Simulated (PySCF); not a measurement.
Gas-phase reaction: 3 AlCl2NH2 ⇌ 3 AlCl2 + 2 NH3 + N

Method: PySCF energies plus ideal-gas RRHO corrections (1 bar). † marks an energy on the PBE0/def2-TZVP geometry and frequencies; other levels use their own. Open shells (unrestricted): AlCl2 (multiplicity 2), N (multiplicity 4); the rest are closed-shell singlets. B3LYP is the form with VWN-RPA correlation. AlCl2NH2: computed as isolated molecules; such fragments, hydroxides, amides, oligomers or adducts are transient or little studied in the gas. The harmonic model lacks anharmonicity and excited electronic states, which grow with temperature; levels with a mode under 35 cm⁻¹ are left out.

| level | ΔE electronic, kJ | ΔH°(298 K), kJ | ΔS°(298 K), J/K | ΔG°(1200 K), kJ |
|---|---|---|---|---|
| B3LYP/def2-TZVP† | 1149 | 1132 | 439 | 627 |
| BLYP/def2-TZVP† | 1131 | 1114 | 439 | 609 |
| HF/def2-TZVP† | 819 | 803 | 439 | 297 |
| M06-2X/def2-TZVP† | 1180 | 1163 | 439 | 657 |
| PBE0/def2-QZVP† | 1151 | 1134 | 439 | 629 |
| PBE0/def2-SVP† | 1169 | 1152 | 439 | 647 |
| PBE0/def2-TZVP | 1149 | 1132 | 439 | 627 |
| LDA/def2-TZVP† | 1323 | 1306 | 439 | 801 |
| ωB97M-V/def2-TZVP† | 1219 | 1202 | 439 | 697 |
ΔH° is lowest at HF/def2-TZVP† and highest at LDA/def2-TZVP†. No reference value is set beside these.
